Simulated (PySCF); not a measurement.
Gas-phase reaction: 3 AlBr + 6 F ⇌ AlBr3 + 2 AlF3

Method: PySCF energies plus ideal-gas RRHO corrections (1 bar). 'Table' is the NASA 1993 thermochemical table (part measured, part estimated). After a fit of one offset per element over all species, the range-separated, M06-2X, PBE0/def2-QZVP and CCSD(T)/def2-TZVPP enthalpies, where run, lie to one side of the table for AlBr (-34 kJ/mol), AlBr3 (-15 kJ/mol): a fault of the table's entry, another state or a shared error of the levels is possible; this was not checked at source. † marks an energy on the PBE0/def2-TZVP geometry and frequencies. MP2 and CCSD(T) freeze the core. Open shells (unrestricted): F (multiplicity 2, electronic degeneracy 6); the rest are closed-shell singlets. Spin-orbit splitting is ignored; it lowers the true energy and changes the entropy of F. Br: all electrons, no relativistic terms. MP2 isn't extrapolated to the basis-set limit; its ΔH°(298 K) is -3288.6 kJ in def2-SVP and -3461.8 kJ in def2-TZVPP. CCSD(T) isn't extrapolated to the basis-set limit; its ΔH°(298 K) is -3062.9 kJ in def2-SVP and -3229.1 kJ in def2-TZVPP. The harmonic model lacks anharmonicity and excited electronic states, which grow with temperature; levels with a mode under 35 cm⁻¹ are left out. Soft modes under 120 cm⁻¹ make the harmonic entropy rough for AlBr3. The table's entry may be an old estimate for AlBr, AlBr3, AlF3 (not checked at source).

ΔH° and ΔS° at 298 K: table -3353 kJ, -769 J/K; BLYP/def2-TZVP† -3220 kJ, -778 J/K; CCSD(T)/def2-SVP† -3063 kJ, -778 J/K; MP2/def2-SVP† -3289 kJ, -778 J/K.

**Question.** With the heat capacities included, give log10 K at 600, 1000, 1400, 1600, 2500 K for each.

**Answer.** 
```json
[
 {"T (K)": "600", "table": "251.4", "BLYP/def2-TZVP†": "239.4", "CCSD(T)/def2-SVP†": "225.8", "MP2/def2-SVP†": "245.4"},
 {"T (K)": "1000", "table": "134.4", "BLYP/def2-TZVP†": "127.1", "CCSD(T)/def2-SVP†": "118.9", "MP2/def2-SVP†": "130.7"},
 {"T (K)": "1400", "table": "84.2", "BLYP/def2-TZVP†": "79.0", "CCSD(T)/def2-SVP†": "73.2", "MP2/def2-SVP†": "81.6"},
 {"T (K)": "1600", "table": "68.5", "BLYP/def2-TZVP†": "64.0", "CCSD(T)/def2-SVP†": "58.9", "MP2/def2-SVP†": "66.3"},
 {"T (K)": "2500", "table": "29.1", "BLYP/def2-TZVP†": "26.2", "CCSD(T)/def2-SVP†": "23.0", "MP2/def2-SVP†": "27.7"}
]
```
Ten kJ in ΔG° is worth 0.87 decades in K at 600 K and 0.21 at 2500 K. Holding ΔH° and ΔS° at their 298 K values would give 29.9 (table), 26.6 (BLYP/def2-TZVP†), 23.3 (CCSD(T)/def2-SVP†) at 2500 K.
